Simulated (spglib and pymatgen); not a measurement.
**RbTlBr3 structure problem**

Space group Fm-3m (No. 225); a = b = c = 11.801 Å, α = β = γ = 90.00°

```tsv
atom	site	symmetry	x	y	z
Rb	8c	-43m	0.2500	0.2500	0.2500
Tl	4b	m-3m	0.5000	0.5000	0.5000
Tl	4a	m-3m	0.0000	0.0000	0.0000
Br	24e	4m.m	0.0000	0.0000	0.2378
```

Q: Which lines does a powder of this crystal give with neutron radiation (λ = 1.5401 Å)?

A: Simulated powder pattern, neutron, λ = 1.5401 Å (kinematic, ideal powder, no thermal factors, coherent scattering alone; the 30 strongest lines at most, above 1 %, up to 2θ = 90°):

```csv
2θ (°),I/Imax (%),hkl
15.00,22,(200)
21.27,25,(220)
26.13,46,(222)
30.26,98,(400)
33.93,17,(420)
37.29,16,(422)
39.64,3.7,(511)+(333)
43.32,100,(440)
46.10,12,(442)+(600)
48.75,12,(620)
51.30,38,(622)
53.76,45,(444)
55.55,3.9,(551)+(711)
56.14,8.0,(640)
58.46,17,(642)
60.16,4.8,(731)+(553)
62.94,26,(800)
64.57,3.6,(733)
65.11,10,(644)+(820)
67.24,9.3,(822)+(660)
69.34,22,(662)
71.42,87,(840)
73.46,6.8,(842)
75.49,7.0,(664)
79.49,75,(844)
81.47,5.6,(860)+(10 0 0)
83.44,16,(862)+(10 2 0)
84.91,11,(951)+(773)
85.40,22,(10 2 2)+(666)
89.31,12,(864)+(10 4 0)
```

Coordinates from mp-1114101 of the Materials Project (computed, not measured). (spglib and pymatgen; tolerance 0.01 Å.)
